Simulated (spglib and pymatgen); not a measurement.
Space group I4/m (No. 87); a = b = 5.644 Å, c = 8.094 Å, α = β = γ = 90.00°

```json
[
 {"atom": "Sr", "site": "4d", "symmetry": "-4..", "x": "0.0000", "y": "0.5000", "z": "0.2500"},
 {"atom": "Zn", "site": "2a", "symmetry": "4/m..", "x": "0.0000", "y": "0.0000", "z": "0.0000"},
 {"atom": "Re", "site": "2b", "symmetry": "4/m..", "x": "0.0000", "y": "0.0000", "z": "0.5000"},
 {"atom": "O", "site": "4e", "symmetry": "4..", "x": "0.0000", "y": "0.0000", "z": "0.2598"},
 {"atom": "O", "site": "8h", "symmetry": "m..", "x": "0.2977", "y": "0.2228", "z": "0.0000"}
]
```

Expand the sites to the full conventional cell.

20 atoms, in fractional coordinates:

| atom | x | y | z |
|---|---|---|---|
| Sr | 0.0000 | 0.5000 | 0.2500 |
| Sr | 0.0000 | 0.5000 | 0.7500 |
| Sr | 0.5000 | 0.0000 | 0.2500 |
| Sr | 0.5000 | 0.0000 | 0.7500 |
| Zn | 0.0000 | 0.0000 | 0.0000 |
| Zn | 0.5000 | 0.5000 | 0.5000 |
| Re | 0.0000 | 0.0000 | 0.5000 |
| Re | 0.5000 | 0.5000 | 0.0000 |
| O | 0.0000 | 0.0000 | 0.2598 |
| O | 0.0000 | 0.0000 | 0.7402 |
| O | 0.5000 | 0.5000 | 0.2402 |
| O | 0.5000 | 0.5000 | 0.7598 |
| O | 0.2023 | 0.2772 | 0.5000 |
| O | 0.2228 | 0.7023 | 0.0000 |
| O | 0.2772 | 0.7977 | 0.5000 |
| O | 0.2977 | 0.2228 | 0.0000 |
| O | 0.7023 | 0.7772 | 0.0000 |
| O | 0.7228 | 0.2023 | 0.5000 |
| O | 0.7772 | 0.2977 | 0.0000 |
| O | 0.7977 | 0.7228 | 0.5000 |

The structure is the DFT-relaxed one (GGA, GGA+U or r2SCAN) of Materials Project entry mp-548691. Analysis: spglib and pymatgen, 0.01 Å.
